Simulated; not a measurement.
Unnamed-code run on the (100) slab of MgH2 (cut from a parent of space group no. 136; 12 atoms in the cell): self-consistent single point.

Method of the run: PBE (plane waves, PAW; the unnamed code).

```xyz
12
Lattice="4.5336 0.0000 0.0000 0.0000 3.0291 0.0000 0.0000 0.0000 22.5775" Properties=species:S:1:pos:R:3 pbc="T T T"
Mg     0.0000     0.0000    10.1554
Mg     2.2668     1.5145     7.8886
H      1.3782     0.0000     7.0000
H      0.8886     1.5145     9.2668
H      3.6450     1.5145    11.0440
H      3.1554     0.0000     8.7772
Mg     0.0000     0.0000    14.6889
Mg     2.2668     1.5145    12.4222
H      1.3782     0.0000    11.5336
H      0.8886     1.5145    13.8004
H      3.6450     1.5145    15.5775
H      3.1554     0.0000    13.3107
```

Reference input (self-consistent single point, DFT, PBE, plane waves, default PAW files): basis.ecutwfc = 30.9 Ry; kpoints.mp_grid.grid = 5 7 1; hamiltonian.xc = pbe; hamiltonian.pseudopotentials = {kind: paw} (the program's default PAW files); scf.occupations.method = fermi_dirac; scf.occupations.width = 0.0007 Ry. This run's input differs from it in these lines:

Input for the unnamed code:
```diff
@@ -19,3 +19,3 @@
 basis:
-  ecutwfc: 30.9 Ry
+  ecutwfc: 37.1 Ry
 kpoints:
```

Output, abridged:

```
SCF iter   1: F=—  HF=-7823.223907 eV  |F-HF|=—  |Δ(HF+E_count)|=         —  Δρ=9.02e-4  dr2=5.63e-3  ethr=1.77e-3  ⟨swp⟩=8.2  Hψ=2316  notcnv=0  defer=2
all-band conjugate gradients solve this SCF's bands
preconditioner: auto → Resta (q_TF=auto, 1.999 Å⁻¹)
SCF iter   2: F=—  HF=-7823.224683 eV  |F-HF|=—  |Δ(HF+E_count)|=   7.76e-4  Δρ=4.30e-4  dr2=6.15e-4  ethr=1.17e-5  ⟨swp⟩=3.0  Hψ=772  notcnv=0  defer=62
   [... lines left out ...]
SCF iter   4: F=—  HF=-7823.225798 eV  |F-HF|=—  |Δ(HF+E_count)|=   2.78e-4  Δρ=3.04e-5  dr2=2.79e-6  ethr=1.83e-7  ⟨swp⟩=3.2  Hψ=635  notcnv=0  defer=62
iter 5 did not close the SCF: its close was put off for the readings that it lacked (scf_convergence_deferred on its scf_iter line)
SCF iter   5: F=-7823.225802 eV  HF=-7823.225802 eV  |F-HF|=1.26e-7  |Δ(HF+E_count)|=   4.60e-6  Δρ=3.97e-6  dr2=6.52e-8  ethr=5.82e-9  ⟨swp⟩=2.4  Hψ=639  notcnv=0  defer=62
SCF iter   6: F=-7823.225802 eV  HF=-7823.225802 eV  |F-HF|=5.29e-9  |Δ(HF+E_count)|=   1.47e-7  Δρ=1.01e-6  dr2=4.32e-9  ethr=1.36e-10  ⟨swp⟩=13.2  Hψ=2398  notcnv=0
SCF 1 converged in 6 iterations: F = -7823.225802 eV  dr2 = 4.32e-9
Free energy (F): -7823.225802 eV
Internal energy: -7823.225802 eV  (E = F + TS)
E sigma→0 (E₀):  -7823.225802 eV
Fermi energy:    -0.873354 eV
--- Forces (eV/Å), atoms counted from 1 ---
  atom   1  Mg     0.06041501     0.00000000    -0.00497229
  atom   2  Mg    -0.82411624    -0.00000000    -0.00934311
  atom   3  H      0.49596648     0.00000000     0.05171639
  atom   4  H      0.00562098     0.00000000     0.05274947
  atom   5  H      0.01209031     0.00000000    -0.02872680
  atom   6  H      0.25000054     0.00000000    -0.04718690
  atom   7  Mg    -0.82411624    -0.00000000     0.00934311
  atom   8  Mg     0.06041501     0.00000000     0.00497229
  atom   9  H      0.01209031     0.00000000     0.02872680
   [... lines left out ...]
  atom  12  H      0.00562098     0.00000000    -0.05274947
--- Stress (GPa, compression-positive) ---
       -0.622656      -0.000000       0.000000
       -0.000000      -1.719031      -0.000000
        0.000000      -0.000000      -0.171082
  P = ⅓ Tr σ = -0.8376 GPa (-8.376 kbar)
  The stress holds the Pulay correction. Without it, at fixed plane waves, as pw.x and ABINIT print it: P = -0.8453 GPa
```

The run converged in 6 iterations. Against the reference run the free energy falls by 1.0 meV/atom, the largest force stays at 0.824 eV/Å and the gap on the mesh stays at 3.360 eV.

The starting cell has typed, rounded lattice constants, without a prior relaxation at this level. The slab is cut from that crystal, and its faces are unrelaxed. Its lattice was rescaled by up to half a per cent.
